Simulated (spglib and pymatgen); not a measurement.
Space group P2₁/m (No. 11); a = 4.7153 Å, b = 9.6712 Å, c = 5.4862 Å, α = γ = 90.00°, β = 105.68°

```tsv
atom	site	symmetry	x	y	z
Yb	2e	m	0.0702	0.7500	0.3804
P	2e	m	0.7235	0.2500	0.0749
P	4f	1	0.3725	0.0926	0.0261
P	4f	1	0.3091	0.0599	0.4090
```

Problem. List the strongest reflections for neutron radiation (λ = 1.5401 Å).

Solution. Simulated powder pattern, neutron, λ = 1.5401 Å (kinematic, ideal powder, no thermal factors, coherent scattering alone; the 30 strongest lines at most, above 1 %, up to 2θ = 90°):

```
2θ (°)  d (Å)  I/Imax (%)       hkl
------  -----  ----------  --------
23.94   3.714          27  (-1 1 1)
26.91   3.310          57     (120)
28.84   3.092          26  (-1 2 1)
29.17   3.058          41     (101)
32.50   2.752          26     (031)
33.90   2.641          23     (002)
34.07   2.628         100     (130)
34.32   2.610          40  (-1 0 2)
35.19   2.548          30     (012)
39.82   2.261          22  (-2 1 1)
40.79   2.210          27     (210)
42.30   2.134          22     (140)
44.29   2.043          43     (032)
44.62   2.028          49  (-1 3 2)
48.19   1.886          23  (-2 3 1)
51.46   1.774          45     (221)
56.21   1.635          17     (151)
57.08   1.612          34     (060)
59.78   1.545          19     (033)
60.20   1.535          24  (-2 2 3)
62.37   1.487          28  (-2 5 1)
64.60   1.441          18     (123)
65.37   1.426          18     (161)
68.32   1.371          18  (-1 6 2)
69.71   1.347          17     (311)
77.64   1.228          24     (213)
77.96   1.224          22     (072)
79.08   1.210          17  (-2 3 4)
82.93   1.163          17  (-4 0 2)
87.57   1.113          17     (351)
```

Coordinates from mp-9847 of the Materials Project (computed, not measured). Worked out with spglib and pymatgen to 0.01 Å.
